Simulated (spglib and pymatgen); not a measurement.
Total pair distribution g(r) of the ideal crystal, all pairs weighted alike, broadened by a Gaussian of σ = 0.08 Å:

```
r (Å) | g(r)
      3.0 |  0.00
      3.1 | # 0.14
      3.2 | ############ 1.69
      3.3 | ############################## 4.32
      3.4 | #################### 2.86
      3.5 | ###################### 3.21
      3.6 | ####################### 3.27
      3.7 | ########## 1.41
      3.8 | ############ 1.66
      3.9 | ###### 0.83
      4.0 | # 0.09
      4.1 |  0.05
      4.2 | ### 0.44
      4.3 | ###### 0.85
      4.4 | ### 0.37
      4.5 | #### 0.57
      4.6 | ################# 2.43
      4.7 | ######################## 3.44
      4.8 | ############# 1.89
      4.9 | ## 0.31
      5.0 |  0.01
      5.1 |  0.00
      5.2 |  0.00
      5.3 |  0.01
      5.4 | # 0.17
      5.5 | ###### 0.88
      5.6 | ############ 1.73
      5.7 | ########## 1.40
      5.8 | ## 0.31
      5.9 |  0.02
      6.0 |  0.01
```

Question: Which structure gives this pair distribution?
(A) EuZn, Pm-3m (No. 221), a = b = c = 3.7412 Å, α = β = γ = 90.00°
(B) EuSe, Fm-3m (No. 225), a = b = c = 6.1287 Å, α = β = γ = 90.00°
(C) Eu4Bi3, I-43d (No. 220), a = b = c = 9.9184 Å, α = β = γ = 90.00°
(D) EuBi2, I4₁/amd, origin choice 1 (No. 141), a = b = 4.6848 Å, c = 34.2176 Å, α = β = γ = 90.00°

Answer: C, Eu4Bi3, I-43d (No. 220), a = b = c = 9.9184 Å, α = β = γ = 90.00°

Other candidates: EuBi2, DFT-relaxed, Materials Project mp-1102891; EuZn, DFT-relaxed, Materials Project mp-1261; EuSe, DFT-relaxed, Materials Project mp-21009.

The structure is the DFT-relaxed one (GGA, GGA+U or r2SCAN) of Materials Project entry mp-1104641. Worked out with spglib and pymatgen to 0.01 Å.
